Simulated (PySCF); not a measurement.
Gas-phase reaction: 2 InH2Cl + H2 = 2 InH3 + 2 Cl

Computed with PySCF and rigid-rotor harmonic-oscillator thermochemistry at 1 bar. † marks an energy on the PBE0/def2-TZVP geometry and frequencies; other levels use their own. CCSD(T) freezes the core. Open shells (unrestricted): Cl (multiplicity 2, electronic degeneracy 6); the rest are closed-shell singlets. Spin-orbit splitting is ignored; it lowers the true energy and changes the entropy of Cl. B3LYP is the form with VWN-RPA correlation. In: scalar-relativistic def2 core potential, no spin-orbit coupling. InH2Cl, InH3: computed as isolated molecules; such fragments, hydroxides, amides, oligomers or adducts are transient or little studied in the gas. CCSD(T) isn't extrapolated to the basis-set limit; its ΔH°(298 K) is 594.8 kJ in def2-SVP and 635.4 kJ in def2-TZVPP. The harmonic model lacks anharmonicity and excited electronic states, which grow with temperature; levels with a mode under 35 cm⁻¹ are left out.

ΔH° and ΔS° at 298 K: B3LYP/def2-TZVP† 634 kJ, 112 J/K; CCSD(T)/def2-TZVPP† 635 kJ, 112 J/K; PBE/def2-SVP 660 kJ, 111 J/K; PBE/def2-TZVP† 668 kJ, 112 J/K; PBE0/def2-TZVP 654 kJ, 112 J/K.

With the heat capacities included, give log10 K (1 bar) at 600, 800, 1200, 1400, 2000 K from B3LYP/def2-TZVP†, CCSD(T)/def2-TZVPP†, PBE/def2-SVP, PBE/def2-TZVP†, PBE0/def2-TZVP.


| T (K) | B3LYP/def2-TZVP† | CCSD(T)/def2-TZVPP† | PBE/def2-SVP | PBE/def2-TZVP† | PBE0/def2-TZVP |
|---|---|---|---|---|---|
| 600 | -49.4 | -49.5 | -51.7 | -52.4 | -51.2 |
| 800 | -35.6 | -35.7 | -37.3 | -37.9 | -37.0 |
| 1200 | -21.8 | -21.9 | -23.0 | -23.3 | -22.7 |
| 1400 | -17.9 | -17.9 | -18.9 | -19.2 | -18.6 |
| 2000 | -10.7 | -10.8 | -11.4 | -11.6 | -11.3 |
